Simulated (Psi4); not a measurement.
pentachlorodisilane (HCl5Si2), singlet, geometry from GFN2-xTB. Base run: Psi4 with HF/STO-3G.

Here is a job for Psi4.
```
memory 2 GB

molecule mol {
0 1
Cl    1.890461   -1.956794    0.615310
Si    1.412863   -0.235831   -0.306890
Cl    2.418631    1.271508    0.562936
Si   -0.888800    0.141942   -0.211094
Cl   -1.627867    0.255634    1.668279
Cl   -1.348864    1.874072   -1.154437
Cl   -1.874488   -1.347419   -1.166197
H     1.879260   -0.334562   -1.688356
}

set {
  basis sto-3g
  reference rhf
}

energy('scf')
print_variables()
```

Variants of this job, named by their change:

```
change                               ΔE vs base (mEh)  SCF cycles  basis functions        outcome
-----------------------------------  ----------------  ----------  ---------------  -------------
base                                            0.000           6               64      converged
level_shift = 0.3                               0.000           6               64      converged
guess = huckel                                  0.000           8               64      converged
guess = modhuckel                               0.000           9               64      converged
damping_percentage = 50                             -           -               64  not converged
df_basis_scf = cc-pvtz-jkfit                    1.629           6               64      converged
scf_initial_accelerator = none                  0.000           6               64      converged
damping_percentage = 20                         0.002          12               64      converged
scf_type = out_of_core                          1.681           6               64      converged
puream = false                                 -0.293           6               64      converged
guess = core                                    0.000           9               64      converged
df_basis_scf = def2-universal-jkfit             0.000           6               64      converged
basis_guess = true                              0.000           5               64      converged
```
